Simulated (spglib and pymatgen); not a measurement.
Space group I4mm (No. 107); a = 3.7179 Å, b = 3.7179 Å, c = 12.2797 Å, α = 90.00°, β = 90.00°, γ = 90.00°

```
atom  site  symmetry       x       y       z
----  ----  --------  ------  ------  ------
Sr      2a       4mm  0.0000  0.0000  0.6442
Sm      2a       4mm  0.0000  0.0000  0.3604
Al      2a       4mm  0.0000  0.0000  0.0028
O       2a       4mm  0.0000  0.0000  0.8396
O       2a       4mm  0.0000  0.0000  0.1669
O       4b      2mm.  0.0000  0.5000  0.4930
```

In the conventional cell, repeated periodically, the Sr atom at (0.0000, 0.0000, 0.6442) of the first cell is replaced by Sc; no atom relaxes.

Problem. Which space group has the crystal after this change?

Solution. Tetragonal, point group 4mm (order 8, from 8), Pearson symbol tP14. (No energy is implied.) Sites in one of the equivalent settings:

Space group P4mm (No. 99); a = b = 3.718 Å, c = 12.280 Å, α = β = γ = 90.00°

```csv
atom,site,symmetry,x,y,z
Sr,1b,4mm,0.5000,0.5000,0.1442
Sm,1a,4mm,0.0000,0.0000,0.3604
Al,1a,4mm,0.0000,0.0000,0.0028
O,1b,4mm,0.5000,0.5000,0.3396
O,1a,4mm,0.0000,0.0000,0.1669
O,2c,2mm.,0.0000,0.5000,0.4930
Sc,1a,4mm,0.0000,0.0000,0.6442
Sm,1b,4mm,0.5000,0.5000,0.8604
Al,1b,4mm,0.5000,0.5000,0.5028
O,1a,4mm,0.0000,0.0000,0.8396
O,1b,4mm,0.5000,0.5000,0.6669
O,2c,2mm.,0.0000,0.5000,0.9930
```

Structure: Materials Project mp-1217962, relaxed with DFT. Analysis: spglib and pymatgen, 0.01 Å.
